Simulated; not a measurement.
Consider the energy of the reaction as written. Reaction: 2 cell B → cell A + Si (diamond). Negative: the products are lower in energy.

Cell A: a cell of composition Si47, 2.26 g/cm³, strained in plane, with a, b and their angle held at those of Si (diamond, Fd-3m); spin state with PBE: run without spin, k-point mesh 3×3×1.
```
Si
1.0
    7.73511     0.00034     0.05815
   -0.00001     6.69888    -0.03881
    0.14041    -0.10922    18.70043
Si
47
Direct
  0.24368   0.50556   0.48189
  0.01136   0.32694   0.02059
  0.00408   0.33068   0.14634
  0.24779   0.50150   0.35431
  0.99910   0.66884   0.31311
  0.99231   0.00651   0.48263
  0.25709   0.82444   0.01910
  0.25588   0.16488   0.18508
  0.25431   0.82908   0.14506
  0.25024   0.16818   0.31190
  0.00300   0.66518   0.18715
  0.99837   0.00326   0.35458
  0.26171   0.49055   0.97669
  0.99276   0.67208   0.52337
  0.98911   0.67694   0.64993
  0.24862   0.48132   0.85069
  0.00889   0.99446   0.97858
  0.23354   0.17931   0.52892
  0.23846   0.84762   0.68909
  0.21951   0.18846   0.65785
  0.24813   0.82562   0.81378
  0.96597   0.36501   0.70938
  0.00539   0.01002   0.85284
  0.74383   0.50706   0.48098
  0.51752   0.32817   0.01485
  0.50809   0.33165   0.14253
  0.74782   0.50147   0.35357
  0.49903   0.66952   0.31326
  0.48875   0.01116   0.48551
  0.75912   0.81811   0.01489
  0.75269   0.16057   0.18548
  0.75496   0.82520   0.14252
  0.74783   0.16552   0.31252
  0.50379   0.66412   0.18656
  0.49622   0.00388   0.35676
  0.77297   0.48466   0.96641
  0.49268   0.67534   0.52284
  0.49006   0.67984   0.64833
  0.79186   0.46580   0.83316
  0.50905   0.32584   0.81188
  0.50819   0.98973   0.97801
  0.74285   0.17746   0.52414
  0.74050   0.85100   0.68741
  0.73750   0.18623   0.65052
  0.76364   0.82697   0.81195
  0.48105   0.34505   0.68815
  0.50535   0.98615   0.85184
```

Cell B: a cell of composition Si24, 2.28 g/cm³, strained in plane, with a, b and their angle held at those of Si (diamond, Fd-3m); spin state with PBE: run without spin, k-point mesh 8×5×2.
```xyz
24
Lattice="3.8677 0.0000 0.0000 0.0000 6.6990 0.0000 0.0000 0.0000 18.9763" Properties=species:S:1:pos:R:3 pbc="T T T"
Si     1.9338     3.3497     9.1001
Si     0.0000     2.2328     0.4034
Si     0.0000     2.2330     2.7694
Si     1.9338     3.3497     6.7144
Si     0.0000     4.4662     5.9229
Si     0.0000     0.0002     9.1001
Si     1.9338     5.5823     0.4034
Si     1.9338     1.1165     3.5569
Si     1.9338     5.5825     2.7694
Si     1.9338     1.1167     5.9229
Si     0.0000     4.4660     3.5569
Si     0.0000     0.0002     6.7144
Si     1.9338     3.3492    18.5883
Si     3.8677     4.4662     9.8916
Si     0.0000     4.4660    12.2576
Si     1.9338     3.3492    16.2025
Si     0.0000     2.2328    15.4111
Si     3.8677    -0.0002    18.5883
Si     1.9338     1.1167     9.8916
Si     1.9338     5.5825    13.0451
Si     1.9338     1.1165    12.2576
Si     1.9338     5.5823    15.4111
Si     0.0000     2.2330    13.0451
Si     0.0000    -0.0002    16.2025
```

Reference: Si (diamond, Fd-3m), 4 atoms in the cell, the relaxed perfect crystal repeated, atoms not moved again, k-point mesh 8×5×9 on the run's own vectors.

Computed with an electronic-structure code (plane waves, PAW), its PAW set soft_1, cutoff 420 eV, 500 eV for r2SCAN. The structures are at rest with PBE, within the held lattices; other levels are single points on them. HSE06 runs on coarser k-point meshes, mended by the PBE difference between the two meshes. Some cells are metallic or hold partly filled levels, where a hybrid on a coarse mesh is less sure. Neutral cells; Fermi-Dirac smearing of at most 0.05 eV in the solids, energies taken to zero width. The lattices are those relaxed with PBE or held as stated, so at other levels the solids can be strained, which adds to the spread. Larger cells are relaxed from a start prepared with the learned potential CHGNet, on a coarser mesh till forces fall under 0.03 eV/Å, which some starts already meet. A dispersion term (D3(BJ), or D4 for r2SCAN) was computed beside these levels and is taken off wherever the name lacks it. Space groups of crystals are read within 0.01 Å. Nuclei at rest; no vibrational terms. Cells are local rest points, mostly with their start's symmetry. No correction for cell size. The cells' k-point meshes differ in density, so the last digit is unsettled. Cell B has symmetry P6₃/mmc within 0.02 Å and got no random move, so less symmetric positions, which may lie lower, weren't tried.

Question: What value does r2SCAN give?

Answer: 3.89 eV, for 2 cell B → cell A + Si (diamond).

Question: What do the other levels give, and how wide is the spread?

Answer: 
```csv
Method,value (eV),less r2SCAN
PBE,3.44,-0.45
HSE06,4.16,0.27
```

The levels shown span 0.72 eV, from PBE (3.44) to HSE06 (4.16).

The program is an electronic-structure code.
